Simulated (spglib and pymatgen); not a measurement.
```cif
data_Cs8Fe4O10Rb4
_chemical_formula_sum 'Cs8 Rb4 Fe4 O10'
_space_group_name_H-M_alt 'C2/m'
_space_group_IT_number 12
_space_group_name_Hall '-C 2y'
_cell_length_a 7.37749
_cell_length_b 12.38299
_cell_length_c 7.31376
_cell_angle_alpha 90.000
_cell_angle_beta 93.411
_cell_angle_gamma 90.000
loop_
_space_group_symop_operation_xyz
  'x, y, z'
  '-x, -y, -z'
  '-x, y, -z'
  'x, -y, z'
  'x+1/2, y+1/2, z'
  '-x+1/2, -y+1/2, -z'
  '-x+1/2, y+1/2, -z'
  'x+1/2, -y+1/2, z'
loop_
_atom_site_label
_atom_site_type_symbol
_atom_site_symmetry_multiplicity
_atom_site_Wyckoff_symbol
_atom_site_fract_x
_atom_site_fract_y
_atom_site_fract_z
_atom_site_occupancy
Cs1 Cs 4 i 0.15760 0.50000 0.31370 1
Cs2 Cs 4 g 0.00000 0.24360 0.00000 1
Rb1 Rb 4 h 0.50000 0.28030 0.50000 1
Fe1 Fe 4 i 0.19320 0.00000 0.19215 1
O1 O 2 a 0.00000 0.00000 0.00000 1
O2 O 8 j 0.29090 0.13315 0.28400 1
```

Problem. With the formal charges Cs +1, Rb +1, Fe +2, O -2, give the electrostatic site potentials and the Ewald energy per formula unit.

Solution. Ewald energy -165.49 eV per Cs4Rb2Fe2O5 (-15967 kJ/mol). Potentials: Cs (4i) -7.12 V, Cs (4g) -8.39 V, Rb (4h) -9.64 V, Fe (4i) -24.49 V, O (2a) 20.29 V, O (8j) 17.77 V (zero of potential: the cell average). This is the point-charge term alone, without repulsion, polarisation or covalency.

The structure is the DFT-relaxed one (GGA, GGA+U or r2SCAN) of Materials Project entry mp-1213695. Worked out with spglib and pymatgen to 0.01 Å.
